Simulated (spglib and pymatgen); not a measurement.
# Er$_{3}$(CuSn)$_{4}$: one structure

Er3(CuSn)4: monoclinic, a = 16.0201 Å, b = 4.4026 Å, c = 6.8976 Å, α = 90.00°, β = 114.68°, γ = 90.00°.

**Question.** Compute d for (231) and (-1 3 1) and their interplanar angle.

**Answer.** d(231) = 1.378 Å, d(-1 3 1) = 1.435 Å, angle between normals 16.5°; both lie in the zone [0 -1 3].

**Question.** Compute d for (232) and (-1 3 2) and their interplanar angle.

**Answer.** d(232) = 1.268 Å, d(-1 3 2) = 1.345 Å, angle between normals 15.1°; both lie in the zone [0 -2 3].

**Question.** Compute d for (032) and (2 3 -1) and their interplanar angle.

**Answer.** d(032) = 1.329 Å, d(2 3 -1) = 1.428 Å, angle between normals 35.0°; both lie in the zone [-9 4 -6].

The structure is the DFT-relaxed one (GGA, GGA+U or r2SCAN) of Materials Project entry mp-1103053. Analysis: spglib and pymatgen, 0.01 Å.
